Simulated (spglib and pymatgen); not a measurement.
Simulated powder pattern, Fe Kα, λ = 1.93735 Å (kinematic, ideal powder, no thermal factors, no anomalous dispersion; the 14 strongest lines at most, above 1 %, up to 2θ = 90°):

```
2θ (°)  I/Imax (%)
------  ----------
27.36          1.5
31.85           24
42.47          100
56.46           12
56.75           35
66.30          7.0
66.56          3.5
73.39           22
84.21           25
```

**Question.** To which candidate does the pattern belong?
(A) YbBPt2, P6₂22 (No. 180), a = b = 5.4707 Å, c = 7.5523 Å, α = β = 90.00°, γ = 120.00°
(B) Yb(PRu)2, I4/mmm (No. 139), a = b = 4.0684 Å, c = 9.6108 Å, α = β = γ = 90.00°
(C) YbPPt, P-6m2 (No. 187), a = b = 4.0767 Å, c = 4.0959 Å, α = β = 90.00°, γ = 120.00°
(D) YbPO4, I4₁/a, origin choice 1 (No. 88), a = b = 4.8952 Å, c = 11.3932 Å, α = β = γ = 90.00°

**Answer.** C, YbPPt, P-6m2 (No. 187), a = b = 4.0767 Å, c = 4.0959 Å, α = β = 90.00°, γ = 120.00°

Other candidates: YbPO4, DFT-relaxed, Materials Project mp-12523; Yb(PRu)2, DFT-relaxed, Materials Project mp-568095; YbBPt2, DFT-relaxed, Materials Project mp-1095422.

Structure: Materials Project mp-9828, relaxed with DFT. Analysis: spglib and pymatgen, 0.01 Å.
